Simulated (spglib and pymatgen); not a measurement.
**La(CuGe)$_{2}$ in I4/mmm**

```cif
data_Cu4Ge4La2
_chemical_formula_sum 'La2 Cu4 Ge4'
_space_group_name_H-M_alt 'I4/mmm'
_space_group_IT_number 139
_space_group_name_Hall '-I 4 2'
_cell_length_a 4.22079
_cell_length_b 4.22079
_cell_length_c 10.13235
_cell_angle_alpha 90.000
_cell_angle_beta 90.000
_cell_angle_gamma 90.000
loop_
_atom_site_label
_atom_site_type_symbol
_atom_site_symmetry_multiplicity
_atom_site_Wyckoff_symbol
_atom_site_fract_x
_atom_site_fract_y
_atom_site_fract_z
_atom_site_occupancy
La1 La 2 a 0.00000 0.00000 0.00000 1
Cu1 Cu 4 d 0.00000 0.50000 0.25000 1
Ge1 Ge 4 e 0.00000 0.00000 0.37394 1
```

**Question.** Decompose the zone-centre vibrations into irreducible representations and say which are IR or Raman active.

**Answer.** Point group 4/mmm, 5 atoms in the primitive cell, 15 modes. Γ = A1g + B1g + 2Eg + 3A2u + 3Eu. Acoustic: A2u + Eu. IR active: 2A2u + 2Eu. Raman active: A1g + B1g + 2Eg. Silent: none. (Labels as in phonopy's character tables, standard setting.)

Structure: Materials Project mp-20322, relaxed with DFT. (spglib and pymatgen; tolerance 0.01 Å.)
